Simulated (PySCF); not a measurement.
Gas-phase reaction: 6 H2S2 → S6 + 6 H2S

Method: PySCF energies plus ideal-gas RRHO corrections (1 bar). † marks an energy on the PBE0/def2-TZVP geometry and frequencies; other levels use their own. 6-31G* has spherical d functions here. All species are closed-shell singlets. B3LYP is the form with VWN-RPA correlation. No R ln 2 is added for the mirror-image form of H2S2. The harmonic model lacks anharmonicity and excited electronic states, which grow with temperature; levels with a mode under 35 cm⁻¹ are left out. Internal rotation in H2S2 is treated as a harmonic vibration of one conformer, which makes the entropy rough.

ΔH° and ΔS° at 298 K: B3LYP/6-31G* -89 kJ, 80 J/K; B3LYP/def2-TZVP† -94 kJ, 79 J/K; BLYP/def2-TZVP† -110 kJ, 79 J/K.

**Question.** With the heat capacities included, give log10 K (1 bar) at 800, 1400, 1600, 2000, 2500 K from B3LYP/6-31G*, B3LYP/def2-TZVP†, BLYP/def2-TZVP†.

**Answer.** 
```csv
T (K),B3LYP/6-31G*,B3LYP/def2-TZVP†,BLYP/def2-TZVP†
800,10.1,10.5,11.5
1400,7.6,7.8,8.4
1600,7.1,7.3,7.8
2000,6.4,6.6,7.0
2500,5.8,6.0,6.3
```
